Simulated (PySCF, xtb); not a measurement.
C2H9NOSi2, SMILES N[Si@H]1OCC[SiH2]1.

GFN2-xTB (xtb) at its own geometry gives an orbital gap of 4.44 eV and a dipole moment of 0.59 D.

Coordinates come from a PBE0-D3(BJ)/def2-SVP optimisation. The structure was generated by enumeration; whether it is a known compound was not checked. One conformer was computed; it need not be the lowest.

Problem. What does M06-2X/def2-TZVP (PySCF) give? (The exact figures need the calculation; the answer reports its results.)

Solution. gap 9.11 eV (levels -8.32 and 0.79 eV), dipole 0.98 D.
